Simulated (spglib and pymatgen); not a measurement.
```cif
data_Cr4Dy4O12
_chemical_formula_sum 'Dy4 Cr4 O12'
_space_group_name_H-M_alt 'Pnma'
_space_group_IT_number 62
_space_group_name_Hall '-P 2ac 2n'
_cell_length_a 5.53590
_cell_length_b 7.54140
_cell_length_c 5.23463
_cell_angle_alpha 90.000
_cell_angle_beta 90.000
_cell_angle_gamma 90.000
loop_
_space_group_symop_operation_xyz
  'x, y, z'
  '-x, -y, -z'
  '-x+1/2, -y, z+1/2'
  'x+1/2, y, -z+1/2'
  'x+1/2, -y+1/2, -z+1/2'
  '-x+1/2, y+1/2, z+1/2'
  '-x, y+1/2, -z'
  'x, -y+1/2, z'
loop_
_atom_site_label
_atom_site_type_symbol
_atom_site_symmetry_multiplicity
_atom_site_Wyckoff_symbol
_atom_site_fract_x
_atom_site_fract_y
_atom_site_fract_z
_atom_site_occupancy
Dy1 Dy 4 c 0.06822 0.25000 0.98112 1
Cr1 Cr 4 b 0.00000 0.00000 0.50000 1
O1 O 8 d 0.19747 0.55570 0.19274 1
O2 O 4 c 0.46330 0.25000 0.10896 1
```

Question: With the formal charges Dy +3, Cr +3, O -2, give the electrostatic site potentials and the Ewald energy per formula unit.

Answer: Ewald energy -169.87 eV per DyCrO3 (-16390 kJ/mol). Potentials: Dy (4c) -30.40 V, Cr (4b) -36.22 V, O (8d) 23.20 V, O (4c) 23.55 V (zero of potential: the cell average). This is the point-charge term alone, without repulsion, polarisation or covalency.

The structure is the DFT-relaxed one (GGA, GGA+U or r2SCAN) of Materials Project entry mp-19381. (spglib and pymatgen; tolerance 0.01 Å.)
